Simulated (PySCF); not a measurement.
PySCF input (TPSS/def2-TZVPD):

```python
from pyscf import gto, scf, dft

mol = gto.M(
    atom='''
    Al    0.00000000    0.00000000    0.00000000
    Cl   -0.00000000   -0.00000000   -2.00327058
    Cl    0.00000000    0.00000000    2.00327058
    ''',
    basis='def2-tzvpd',
    charge=1,
    spin=0,
    verbose=4,
)

mf = dft.RKS(mol, xc='tpss').density_fit(auxbasis='def2-universal-jkfit')
mf.grids.level = 3
mf.conv_tol = 1e-9
mf.max_cycle = 100
mf.max_memory = 1500
mf.kernel()
if not mf.converged:
    mf = mf.newton()
    mf.kernel(mf.make_rdm1())
mf.analyze()
```

End of the output:

```
Extra cycle  E= -1162.73691421594  delta_E= 2.73e-12  |g|= 1.81e-06  |ddm|= 3.44e-06
converged SCF energy = -1162.73691421594
**** SCF Summaries ****
Total Energy =                       -1162.736914215942534
Nuclear Repulsion Energy =             154.927865113748140
One-electron Energy =                -1905.544122370161858
Two-electron Energy =                  587.879343040471213
Two-electron Coulomb Energy =          662.922817806431908
DFT Exchange-Correlation Energy =      -75.043474765960738
HOMO-LUMO gap [eV] =                     5.199711237009786
**** MO energy ****
MO #1   energy= -101.234609010845  occ= 2
MO #2   energy= -101.234605151559  occ= 2
MO #3   energy= -55.9626696572516  occ= 2
MO #4   energy= -9.48482657578526  occ= 2
MO #5   energy= -9.48482004149293  occ= 2
MO #6   energy= -7.26126875302387  occ= 2
MO #7   energy= -7.26126045839852  occ= 2
MO #8   energy= -7.25562710715416  occ= 2
MO #9   energy= -7.25562710715415  occ= 2
MO #10  energy= -7.25562635371703  occ= 2
MO #11  energy= -7.25562635371695  occ= 2
MO #12  energy= -4.32364650979867  occ= 2
MO #13  energy= -2.89523110520535  occ= 2
MO #14  energy= -2.89523110520534  occ= 2
MO #15  energy= -2.88684450789809  occ= 2
MO #16  energy= -1.00828823672758  occ= 2
MO #17  energy= -1.00007895376283  occ= 2
MO #18  energy= -0.641759072749498 occ= 2
MO #19  energy= -0.595757561766423 occ= 2
MO #20  energy= -0.546431645197463 occ= 2
MO #21  energy= -0.546431645197443 occ= 2
MO #22  energy= -0.535554139513322 occ= 2
MO #23  energy= -0.535554139513292 occ= 2
MO #24  energy= -0.344468274457096 occ= 0
MO #25  energy= -0.283187993498086 occ= 0
MO #26  energy= -0.283187993498076 occ= 0
MO #27  energy= -0.142853904291294 occ= 0
MO #28  energy= -0.127163990334666 occ= 0
MO #29  energy= -0.127163757013989 occ= 0
MO #30  energy= -0.122037672307129 occ= 0
MO #31  energy= -0.0974525352679929 occ= 0
MO #32  energy= -0.0974525352679919 occ= 0
MO #33  energy= -0.0834598978211324 occ= 0
MO #34  energy= -0.0766653170348258 occ= 0
MO #35  energy= -0.076665317034813 occ= 0
MO #36  energy= -0.0635772069931547 occ= 0
MO #37  energy= -0.063577206993135 occ= 0
MO #38  energy= -0.0584771185884653 occ= 0
MO #39  energy= -0.0265865925103143 occ= 0
MO #40  energy= -0.0265859520566217 occ= 0
MO #41  energy= -0.00740096283751545 occ= 0
MO #42  energy= -0.00421729150232093 occ= 0
MO #43  energy= 0.0221417627888108 occ= 0
MO #44  energy= 0.0221418226168029 occ= 0
MO #45  energy= 0.0379656340922753 occ= 0
MO #46  energy= 0.0500866892482788 occ= 0
MO #47  energy= 0.0500866892483731 occ= 0
MO #48  energy= 0.0572251423625235 occ= 0
MO #49  energy= 0.0572251423625503 occ= 0
MO #50  energy= 0.0715426812827002 occ= 0
MO #51  energy= 0.0780394399818676 occ= 0
MO #52  energy= 0.0780396929199579 occ= 0
MO #53  energy= 0.0951367761379368 occ= 0
MO #54  energy= 0.102054993211504  occ= 0
MO #55  energy= 0.102054993211527  occ= 0
MO #56  energy= 0.177841137042309  occ= 0
MO #57  energy= 0.177841137042331  occ= 0
MO #58  energy= 0.230397233805448  occ= 0
MO #59  energy= 0.269145401962199  occ= 0
MO #60  energy= 0.287441674192516  occ= 0
MO #61  energy= 0.300019028113531  occ= 0
MO #62  energy= 0.300019028113547  occ= 0
MO #63  energy= 0.307776488377694  occ= 0
MO #64  energy= 0.328671717842777  occ= 0
MO #65  energy= 0.328675244395021  occ= 0
MO #66  energy= 0.385456613885599  occ= 0
MO #67  energy= 0.385456613885619  occ= 0
MO #68  energy= 0.387436333952348  occ= 0
MO #69  energy= 0.387440155193367  occ= 0
MO #70  energy= 0.406173829550088  occ= 0
MO #71  energy= 0.406173829550144  occ= 0
MO #72  energy= 0.453480786540528  occ= 0
MO #73  energy= 0.487068579900575  occ= 0
MO #74  energy= 0.487068579900616  occ= 0
MO #75  energy= 0.521589527870032  occ= 0
MO #76  energy= 0.521589527870054  occ= 0
MO #77  energy= 0.528738483304314  occ= 0
MO #78  energy= 0.528739919688336  occ= 0
MO #79  energy= 0.565813076760211  occ= 0
MO #80  energy= 0.565813290518815  occ= 0
MO #81  energy= 0.569995881214401  occ= 0
MO #82  energy= 0.594553772379434  occ= 0
MO #83  energy= 0.645139854500328  occ= 0
MO #84  energy= 0.64513985450035   occ= 0
MO #85  energy= 0.801305167069341  occ= 0
MO #86  energy= 0.853828342069303  occ= 0
MO #87  energy= 0.918957165620063  occ= 0
MO #88  energy= 0.918957165620087  occ= 0
MO #89  energy= 1.08087812319665   occ= 0
MO #90  energy= 1.10283812317516   occ= 0
MO #91  energy= 1.59965228141217   occ= 0
MO #92  energy= 1.59965228141219   occ= 0
MO #93  energy= 1.65182798134897   occ= 0
MO #94  energy= 1.65183721258075   occ= 0
MO #95  energy= 1.66475247556164   occ= 0
MO #96  energy= 1.66476997355197   occ= 0
MO #97  energy= 1.70408954664652   occ= 0
MO #98  energy= 1.70408954664653   occ= 0
MO #99  energy= 1.71896048211286   occ= 0
MO #100 energy= 1.71896048211288   occ= 0
MO #101 energy= 1.77200477953516   occ= 0
MO #102 energy= 1.7949101164774    occ= 0
MO #103 energy= 1.819720671952     occ= 0
MO #104 energy= 1.81972067195201   occ= 0
MO #105 energy= 1.82573883486183   occ= 0
MO #106 energy= 1.82574817656916   occ= 0
MO #107 energy= 1.82967823847624   occ= 0
[...]
```
